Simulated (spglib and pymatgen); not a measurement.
```
CELL_PARAMETERS angstrom
      5.88375     0.00000     0.00000
      0.00000    11.40621     0.00000
      0.00000     0.00000     3.49297
ATOMIC_POSITIONS crystal
  Lu 0.37032 0.65018 0.00000
  Lu 0.62968 0.34982 0.00000
  Lu 0.87032 0.84982 0.00000
  Lu 0.12968 0.15018 0.00000
  Al 0.36187 0.91003 0.00000
  Al 0.63813 0.08997 0.00000
  Al 0.86187 0.58997 0.00000
  Al 0.13813 0.41003 0.00000
  B  0.02539 0.69324 0.50000
  B  0.97461 0.30676 0.50000
  B  0.52539 0.80676 0.50000
  B  0.47461 0.19324 0.50000
  B  0.11454 0.54761 0.50000
  B  0.88546 0.45239 0.50000
  B  0.61454 0.95239 0.50000
  B  0.38546 0.04761 0.50000
  B  0.29121 0.31269 0.50000
  B  0.70879 0.68731 0.50000
  B  0.79121 0.18731 0.50000
  B  0.20879 0.81269 0.50000
  B  0.36739 0.46942 0.50000
  B  0.63261 0.53058 0.50000
  B  0.86739 0.03058 0.50000
  B  0.13261 0.96942 0.50000
```

Q: Write the same structure as an XYZ file.

A: 
```xyz
24
Lattice="5.8837 0.0000 0.0000 0.0000 11.4062 0.0000 0.0000 0.0000 3.4930" Properties=species:S:1:pos:R:3 pbc="T T T"
Lu     2.1789     7.4161     0.0000
Lu     3.7049     3.9901     0.0000
Lu     5.1207     9.6932     0.0000
Lu     0.7630     1.7130     0.0000
Al     2.1292    10.3800     0.0000
Al     3.7546     1.0262     0.0000
Al     5.0710     6.7293     0.0000
Al     0.8127     4.6769     0.0000
B      0.1494     7.9072     1.7465
B      5.7344     3.4990     1.7465
B      3.0913     9.2021     1.7465
B      2.7925     2.2041     1.7465
B      0.6739     6.2462     1.7465
B      5.2098     5.1601     1.7465
B      3.6158    10.8632     1.7465
B      2.2680     0.5430     1.7465
B      1.7134     3.5666     1.7465
B      4.1703     7.8396     1.7465
B      4.6553     2.1365     1.7465
B      1.2285     9.2697     1.7465
B      2.1616     5.3543     1.7465
B      3.7221     6.0519     1.7465
B      5.1035     0.3488     1.7465
B      0.7802    11.0574     1.7465
```

Coordinates from mp-8631 of the Materials Project (computed, not measured). Analysis: spglib and pymatgen, 0.01 Å.
